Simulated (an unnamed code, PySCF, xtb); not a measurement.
Reaction (SMILES): C[Si](F)(F)F [trifluoro(methyl)silane] + 4 [H][H] (H2) → C (CH4) + 3 F (HF) + [SiH4] (SiH4)
Structures are relaxed separately at B3LYP-D3(BJ)/def2-TZVP in the unnamed code. Frequencies are from the unnamed code or PySCF.

Quantity: energy of full hydrogenation (0 K, with B3LYP-D3(BJ) harmonic zero-point energies), in kcal/mol. Valence correlation only, unless marked. Spin-orbit coupling is left out. No relativistic terms. CBS(X,Y): correlation extrapolated as X^-3; Hartree-Fock from the larger set.

```json
[
 {"level": "GFN1-xTB", "program": "xtb", "energy of full hydrogenation (kcal/mol)": "85.5"},
 {"level": "revPBE-D3(BJ)/def2-TZVPD", "program": "unnamed code + dftd3", "energy of full hydrogenation (kcal/mol)": "91.2"},
 {"level": "revPBE/def2-TZVPD", "program": "unnamed code", "energy of full hydrogenation (kcal/mol)": "88.7"},
 {"level": "r2SCAN/def2-TZVPD", "program": "unnamed code", "energy of full hydrogenation (kcal/mol)": "104.4"},
 {"level": "r2SCAN-D3(BJ)/def2-TZVPD", "program": "unnamed code + dftd3", "energy of full hydrogenation (kcal/mol)": "104.7"},
 {"level": "r2SCAN-D4/def2-TZVPD", "program": "unnamed code + dftd4", "energy of full hydrogenation (kcal/mol)": "104.8"},
 {"level": "r2SCAN0-D4/def2-TZVPD", "program": "unnamed code + dftd4", "energy of full hydrogenation (kcal/mol)": "102.1"}
]
```

**Question.** Predict the CCSD(T)/CBS(cc-pV(T+d)Z,cc-pV(Q+d)Z) result (unnamed code).

**Answer.** 101.6 kcal/mol, so r2SCAN0-D4/def2-TZVPD differs from it by 0.5 kcal/mol.
